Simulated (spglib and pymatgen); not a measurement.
Space group P6₃/m (No. 176); a = b = 9.4005 Å, c = 4.5974 Å, α = β = 90.00°, γ = 120.00°

```csv
atom,site,symmetry,x,y,z
Na,2c,-6..,0.3333,0.6667,0.2500
Te,6h,m..,0.3821,0.0853,0.2500
Mo,6h,m..,0.1376,0.1788,0.2500
```

**Question.** Which reflections appear in the electron diffraction pattern down [1 -1 0]?

**Answer.** one of each Friedel pair, out to 0.85 1/Å (kinematic intensities, thin crystal, no double diffraction; above 0.5 % of the strongest):

```csv
hkl,g (1/Å),d (Å),I (%)
110,0.213,4.700,0.8
111,0.304,3.287,12
1 1 -1,0.304,3.287,12
220,0.426,2.350,6.1
002,0.435,2.299,100
221,0.478,2.093,15
2 2 -1,0.478,2.093,15
222,0.609,1.643,3.0
2 2 -2,0.609,1.643,3.0
331,0.674,1.483,0.7
3 3 -1,0.674,1.483,0.7
113,0.686,1.457,2.8
1 1 -3,0.686,1.457,2.8
223,0.779,1.284,5.3
2 2 -3,0.779,1.284,5.3
440,0.851,1.175,1.0
```

Coordinates from mp-976892 of the Materials Project (computed, not measured). By spglib and pymatgen, symprec 0.01 Å.
